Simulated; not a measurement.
Convergence series on the (001) slab of Ru (cut from a parent of space group no. 194; 4 atoms in the cell)

```yaml
crystal:
  lattice:
    - [2.70783, 0.00000, 0.00000]
    - [-1.35391, 2.34505, 0.00000]
    - [0.00000, 0.00000, 20.40220]
  atoms:
    - { symbol: Ru, position: [0.31070, 0.64228, 0.44601] }
    - { symbol: Ru, position: [0.66200, 0.31381, 0.33900] }
    - { symbol: Ru, position: [0.37970, 0.67762, 0.65922] }
    - { symbol: Ru, position: [0.64761, 0.36629, 0.55576] }
```

Level of theory: PBE, PAW files (plane waves).

The starting cell comes from a database of computed structures (which also holds hypothetical and non-ambient phases and stackings), without a prior relaxation at this level. The slab is cut from that crystal, and its faces are unrelaxed. Its atoms were displaced at random. Spin polarisation is off. In the base run, forces exceed 1 eV/Å.

Held fixed: kpoints.mp_grid.grid = 9 9 1; hamiltonian.xc = pbe; hamiltonian.pseudopotentials = {kind: paw} (an earlier, softer set of the program's PAW files); scf.occupations.method = cold; scf.occupations.width = 0.01 Ry.

ΔF is the free energy per atom less that of the last row (61.7 Ry).

| basis.ecutwfc | ΔF (meV/atom) | largest force (eV/Å) | plane waves | iterations | rough core time (s) |
|---|---|---|---|---|---|
| 12.5 Ry | 15933.7 | 5.819 | 613 | 11 | 7 |
| 15.4 Ry | 4815.8 | 0.499 | 919 | 10 | 8 |
| 18.4 Ry | 1089.7 | 1.151 | 1181 | 10 | 10 |
| 21.7 Ry | 174.6 | 1.287 | 1485 | 10 | 10 |
| 24.6 Ry | 35.3 | 1.242 | 1735 | 10 | 20 |
| 27.9 Ry | 7.8 | 1.225 | 2231 | 10 | 20 |
| 30.9 Ry | 2.9 | 1.220 | 2559 | 10 | 30 |
| 35.6 Ry | 0.73 | 1.219 | 3109 | 10 | 30 |
| 40.1 Ry | 0.31 | 1.218 | 3713 | 10 | 30 |
| 46.3 Ry | 0.14 | 1.218 | 4703 | 10 | 40 |
| 54 Ry | 0.09 | 1.218 | 5761 | 10 | 60 |
| 61.7 Ry | 0.00 | 1.218 | 7141 | 10 | 70 |

Largest force within 0.01 eV/Å of the last row: from basis.ecutwfc = 27.9 Ry on; the one before it is off by 0.024 eV/Å. The value it settles on is 1.218 eV/Å at this level of theory and with the other settings as held.

Energy within 10 meV/atom of the last row: from basis.ecutwfc = 27.9 Ry on; the one before it is off by 35 meV/atom.

Keys are those of the program.
